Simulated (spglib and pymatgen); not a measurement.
Space group P6₃/mmc (No. 194); a = b = 5.9644 Å, c = 9.7350 Å, α = β = 90.00°, γ = 120.00°

| atom | site | symmetry | x | y | z |
|---|---|---|---|---|---|
| Tm | 4f | 3m. | 0.6667 | 0.3333 | 0.0641 |
| Mg | 6h | mm2 | 0.1716 | 0.3432 | 0.2500 |
| Mg | 2a | -3m. | 0.0000 | 0.0000 | 0.0000 |

In the conventional cell, repeated periodically, the Tm atom at (0.6667, 0.3333, 0.0641) of the first cell is replaced by Sc; no atom relaxes.

Task: Which space group has the crystal after this change?

Result: Trigonal, point group 3m (order 6, from 24), Pearson symbol hP12. Sites in one of the equivalent settings:

Space group P3m1 (No. 156); a = b = 5.964 Å, c = 9.735 Å, α = β = 90.00°, γ = 120.00°

| atom | site | symmetry | x | y | z |
|---|---|---|---|---|---|
| Tm | 1b | 3m. | 0.3333 | 0.6667 | 0.9359 |
| Sc | 1c | 3m. | 0.6667 | 0.3333 | 0.0641 |
| Tm | 1c | 3m. | 0.6667 | 0.3333 | 0.4359 |
| Tm | 1b | 3m. | 0.3333 | 0.6667 | 0.5641 |
| Mg | 3d | .m. | 0.3432 | 0.1716 | 0.7500 |
| Mg | 3d | .m. | 0.1716 | 0.3432 | 0.2500 |
| Mg | 1a | 3m. | 0.0000 | 0.0000 | 0.0000 |
| Mg | 1a | 3m. | 0.0000 | 0.0000 | 0.5000 |

Coordinates from mp-2214 of the Materials Project (computed, not measured). By spglib and pymatgen, symprec 0.01 Å.
